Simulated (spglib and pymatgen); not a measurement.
## Hf2Te3 in R-3

Space group R-3, hexagonal axes (No. 148); a = b = 7.0057 Å, c = 19.7916 Å, α = β = 90.00°, γ = 120.00°

| atom | site | symmetry | x | y | z |
|---|---|---|---|---|---|
| Hf | 3b | -3. | 0.0000 | 0.0000 | 0.5000 |
| Hf | 6c | 3. | 0.0000 | 0.0000 | 0.1605 |
| Hf | 3a | -3. | 0.0000 | 0.0000 | 0.0000 |
| Te | 18f | 1 | 0.0111 | 0.3315 | 0.2538 |

Q: List all atoms of the conventional cell.

A: 30 atoms, in fractional coordinates:

```json
[
 {"atom": "Hf", "x": "0.0000", "y": "0.0000", "z": "0.5000"},
 {"atom": "Hf", "x": "0.3333", "y": "0.6667", "z": "0.1667"},
 {"atom": "Hf", "x": "0.6667", "y": "0.3333", "z": "0.8333"},
 {"atom": "Hf", "x": "0.0000", "y": "0.0000", "z": "0.1605"},
 {"atom": "Hf", "x": "0.0000", "y": "0.0000", "z": "0.8395"},
 {"atom": "Hf", "x": "0.3333", "y": "0.6667", "z": "0.5062"},
 {"atom": "Hf", "x": "0.3333", "y": "0.6667", "z": "0.8272"},
 {"atom": "Hf", "x": "0.6667", "y": "0.3333", "z": "0.1728"},
 {"atom": "Hf", "x": "0.6667", "y": "0.3333", "z": "0.4938"},
 {"atom": "Hf", "x": "0.0000", "y": "0.0000", "z": "0.0000"},
 {"atom": "Hf", "x": "0.3333", "y": "0.6667", "z": "0.6667"},
 {"atom": "Hf", "x": "0.6667", "y": "0.3333", "z": "0.3333"},
 {"atom": "Te", "x": "0.0018", "y": "0.3463", "z": "0.9205"},
 {"atom": "Te", "x": "0.0111", "y": "0.3315", "z": "0.2538"},
 {"atom": "Te", "x": "0.0129", "y": "0.6778", "z": "0.4129"},
 {"atom": "Te", "x": "0.3204", "y": "0.9889", "z": "0.2538"},
 {"atom": "Te", "x": "0.3222", "y": "0.3352", "z": "0.4129"},
 {"atom": "Te", "x": "0.3315", "y": "0.3204", "z": "0.7462"},
 {"atom": "Te", "x": "0.3352", "y": "0.0129", "z": "0.5871"},
 {"atom": "Te", "x": "0.3444", "y": "0.9982", "z": "0.9205"},
 {"atom": "Te", "x": "0.3463", "y": "0.3444", "z": "0.0795"},
 {"atom": "Te", "x": "0.6537", "y": "0.6556", "z": "0.9205"},
 {"atom": "Te", "x": "0.6556", "y": "0.0018", "z": "0.0795"},
 {"atom": "Te", "x": "0.6648", "y": "0.9871", "z": "0.4129"},
 {"atom": "Te", "x": "0.6685", "y": "0.6796", "z": "0.2538"},
 {"atom": "Te", "x": "0.6778", "y": "0.6648", "z": "0.5871"},
 {"atom": "Te", "x": "0.6796", "y": "0.0111", "z": "0.7462"},
 {"atom": "Te", "x": "0.9871", "y": "0.3222", "z": "0.5871"},
 {"atom": "Te", "x": "0.9889", "y": "0.6685", "z": "0.7462"},
 {"atom": "Te", "x": "0.9982", "y": "0.6537", "z": "0.0795"}
]
```

Coordinates from mp-1224444 of the Materials Project (computed, not measured). Analysis: spglib and pymatgen, 0.01 Å.
